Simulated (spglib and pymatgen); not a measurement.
**BiIrS in P2₁3**

Space group P2₁3 (No. 198); a = 6.2191 Å, b = 6.2191 Å, c = 6.2191 Å, α = 90.00°, β = 90.00°, γ = 90.00°

| atom | site | symmetry | x | y | z |
|---|---|---|---|---|---|
| Bi | 4a | .3. | 0.3714 | 0.3714 | 0.3714 |
| Ir | 4a | .3. | 0.0227 | 0.0227 | 0.0227 |
| S | 4a | .3. | 0.6183 | 0.6183 | 0.6183 |

List all atoms of the conventional cell.

12 atoms, in fractional coordinates:

```csv
atom,x,y,z
Bi,0.1286,0.6286,0.8714
Bi,0.3714,0.3714,0.3714
Bi,0.6286,0.8714,0.1286
Bi,0.8714,0.1286,0.6286
Ir,0.0227,0.0227,0.0227
Ir,0.4773,0.9773,0.5227
Ir,0.5227,0.4773,0.9773
Ir,0.9773,0.5227,0.4773
S,0.1183,0.8817,0.3817
S,0.3817,0.1183,0.8817
S,0.6183,0.6183,0.6183
S,0.8817,0.3817,0.1183
```

Structure: Materials Project mp-1102836, relaxed with DFT. (spglib and pymatgen; tolerance 0.01 Å.)
